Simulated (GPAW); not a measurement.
## Ballistic transport through benzoquinonedithiol between two Al chains, cheap and dear

Aim: T(E), conductance and thermopower of benzoquinonedithiol between two Al chains, and what cheaper settings cost in accuracy.

Calculated with GPAW 26.7.0; GPAW LCAO, PAW setups; Landauer transmission from Green's functions with principal layers (ASE), zero bias.

## 1. The starting structure

The cell holds 24 atoms: 12 Al, 2 S, 2 H, 6 C and 2 O. Cell: a = 11.707 Å, b = 9.000 Å, c = 36.540 Å, α = 90.0°, β = 90.0°, γ = 90.0°. Regions: left lead, 6 atoms (6 Al); channel, 12 atoms (2 S, 2 H, 6 C and 2 O); right lead, 6 atoms (6 Al). Vacuum lies along a and b. The structure is stacked along c, and the current runs across the ab planes.

## 2. GPAW, dzp

Localised orbitals split the wire into layers that couple to their neighbours alone, which is what the Green's function method needs; double zeta with polarisation is the usual level for numbers.

run.py reads:

```python
import json
import numpy as np
from ase import Atoms
from ase.transport.calculators import TransportCalculator
from gpaw import GPAW, FermiDirac
from gpaw.lcao.tools import get_lcao_hamiltonian
from scipy.linalg import eigh

# The junction with lead layers at both ends, along the third cell vector
device = Atoms(
    ['Al', 'Al', 'Al', 'Al', 'Al', 'Al', 'S', 'H', 'C', 'C', 'O', 'C', 'C', 'O', 'C', 'C', 'H', 'S', 'Al', 'Al', 'Al', 'Al', 'Al', 'Al'],
    positions=[
        [5.85341, 4.50000, 1.20000],
        [5.85341, 4.50000, 3.60000],
        [5.85341, 4.50000, 6.00000],
        [5.85341, 4.50000, 8.40000],
        [5.85341, 4.50000, 10.80000],
        [5.85341, 4.50000, 13.20000],
        [4.98374, 4.49999, 15.22081],
        [7.59966, 4.49999, 16.47094],
        [5.50699, 4.49999, 16.87264],
        [6.80135, 4.49999, 17.20466],
        [3.25000, 4.49999, 17.69650],
        [4.45314, 4.49999, 17.92925],
        [7.25368, 4.49999, 18.61091],
        [8.45682, 4.49999, 18.84365],
        [4.90547, 4.49999, 19.33549],
        [6.19983, 4.50000, 19.66751],
        [4.10716, 4.50000, 20.06922],
        [6.72307, 4.50000, 21.31934],
        [5.85341, 4.50000, 23.34016],
        [5.85341, 4.50000, 25.74016],
        [5.85341, 4.50000, 28.14016],
        [5.85341, 4.50000, 30.54016],
        [5.85341, 4.50000, 32.94016],
        [5.85341, 4.50000, 35.34016]],
    cell=[[11.70682, 0.0, 0.0], [0.0, 9.0, 0.0], [0.0, 0.0, 36.54016]],
    pbc=True)

# One principal layer of the lead: the first 4 atoms of the device
lead = Atoms(
    ['Al', 'Al', 'Al', 'Al'],
    positions=[
        [5.85341, 4.50000, 1.20000],
        [5.85341, 4.50000, 3.60000],
        [5.85341, 4.50000, 6.00000],
        [5.85341, 4.50000, 8.40000]],
    cell=[[11.70682, 0.0, 0.0], [0.0, 9.0, 0.0], [0.0, 0.0, 9.6]],
    pbc=True)

settings = dict(mode='lcao', basis='dzp', xc='PBE', h=0.18,
                occupations=FermiDirac(0.1), maxiter=250,
                mixer=dict(beta=0.1, nmaxold=8, weight=100.0),
                convergence=dict(density=0.0001))
energies = np.arange(-3, 3 + 1e-9, 0.075)
eta = 0.0001
n1, n2 = 1, 1
# k and -k transmit alike, so half of the mesh across the current serves
mesh = [(i, j) for i in range(n1) for j in range(n2) if (i, j) <= (-i % n1, -j % n2)]
weights = np.array([1 if (i, j) == (-i % n1, -j % n2) else 2 for i, j in mesh]) / (n1 * n2)

# [... helper functions left out ...]
fermi_lead = ground_state(lead, (1, 1, 12), 'lead.txt')
fermi_device = ground_state(device, (1, 1, 2), 'device.txt')
# [... loop over the mesh left out, but for ...]
        # Shift the lead onto the potential of the device's first layer
        shift = ((H[:, 0, 0] - H0[:, 0, 0]) / S0[0, 0]).real.mean()
# [...]
kT = 8.617333e-5 * 500
bias = [0.1, 0.2, 0.5, 1.0, 1.5, 2.0]
# [... integrals and printing left out ...]
```

The run is started by

```console
$ OMP_NUM_THREADS=1 OPENBLAS_NUM_THREADS=1 python run.py
```

Planned after this: GPAW, szp: basis = "szp(dzp)"; minimal basis; LDA in the dzp basis: xc = "LDA"; all levels side by side; the levels side by side; functional PBEsol, mixing 0.15, mixing history 12; A second varied run. Settings of the main run: DZP basis, PBE, grid spacing 0.18 Å, smearing width 0.1 eV, energies (-3, 3, 0.075) eV, broadening 0.0001 eV, 1×1×2 SCF mesh, 12 k-points along the leads, period 9.6 Å, temperature 500 K, bias (0.1, 0.2, 0.5, 1, 1.5, 2) V.

**Question.** What will these runs give for the conductance; and transmission at the Fermi level, mean of the spins?

Current over bias at the lowest bias computed gives the conductance there: 7.89 μS, or 0.102 G₀ with G₀ = 2e²/h = 77.5 μS. In the dzp basis the junction conducts 0.0982 G₀ at 500 K, with T = 0.0729 a spin at the Fermi level; no smaller basis tried comes within 10 % of that conductance. The conductance differs from T at the Fermi level because it averages T(E) over the thermal window, about 0.15 eV wide, in which T changes.

```
conductance                                        : 0.0982 G₀
transmission at the Fermi level, mean of the spins : 0.0729
thermopower                                        : -129 μV/K
```

At the Fermi level one eigenchannel carries the current (0.068). The negative thermopower says that the thermally weighted transmission is larger above the Fermi level, as for electron-like transport. Measured against the first run (dzp), the nearest curve is that of dzp-LDA (r.m.s. 0.035) and the farthest that of szp (0.15). Over the compared runs wall time goes from 55 s (sz) to 92 s (dzp), on a shared host. The geometry was built from estimated bond lengths and not relaxed, so the numbers describe this model structure. Semilocal functionals put molecular levels too near the Fermi level, so such conductances usually come out too high, and chain electrodes have a sharper density of states than real ones. Energies count from the junction cell's Fermi level; in the run with T = 0.0729 there, the aligned lead's own level lies at -0.0077 eV, where T interpolates to 0.0670; the finite cell leaves the answer open by at least that much. An evenly spaced straight chain is an idealisation: free chains tend to dimerise, zigzag or, where a band edge lies near the Fermi level, turn magnetic. The currents use the zero-bias T(E) throughout, which holds only while the bias is small against the distance to the nearest feature. The energy step is wider than the thermal energy, so the conductance and thermopower rest on interpolation of T(E).

Measured cost of this study's runs, whether or not they are used above (GPAW, Al6HC3SO, 24 atoms, k-mesh 1×1×2, transverse mesh 1×1), all on 1 thread of Arm Neoverse V2, shared host:

| run | level | basis | wall time |
| --- | --- | --- | --- |
| transmission | PBE, LCAO | dzp | 92 s |
| transmission | PBE, LCAO | szp(dzp) | 80 s |
| transmission | PBE, LCAO | sz(dzp) | 55 s |
| transmission | LDA, LCAO | dzp | 79 s |
| transmission (altered settings) | PBE, LCAO | dzp | 91 s |

[Logs are printed without paths, hosts, clocks, repeated set-up lines and the standing remarks that a program may print on its own settings, such as how far it seeks lower states.]

[Hosts, paths, dates, database ids (printed as entryN), source tags and the programs' standing remarks are cut or masked in the printed files.]
